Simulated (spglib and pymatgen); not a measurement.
Film: CaSiAu, P-6m2 (No. 187), a = b = 4.3276 Å, c = 3.9425 Å, α = β = 90.00°, γ = 120.00°.

Substrate: InP, F-43m (No. 216), a = b = c = 5.9039 Å, α = β = γ = 90.00°; face (111).

Problem. How well do low-index faces of CaSiAu match InP (111)? Give a small common cell within about 3 % in length and 1 % in angle.

Solution. One answer among several that fit: lattice matching after Zur and McGill, cells up to 250 Å², about 3 % in length and 1 % in angle, strain as put on the film; geometry alone, chemistry at the interface ignored.

```
film face  film meshes  substrate meshes  area (Å²)  side 1 (Å)  side 2 (Å)  angle (°)  strain 1 (%)  strain 2 (%)
---------  -----------  ----------------  ---------  ----------  ----------  ---------  ------------  ------------
(001)               12                13      196.2       15.05       15.05       60.0          +0.4          +0.4
(100)               13                15      226.4       12.52       18.20       83.4          -0.6          +2.5
(110)             none                 –          –           –           –          –             –             –
(101)             none                 –          –           –           –          –             –             –
```

InP: Structure: Materials Project mp-20351, relaxed with DFT.

Coordinates from mp-1227046 of the Materials Project (computed, not measured). Worked out with spglib and pymatgen to 0.01 Å.
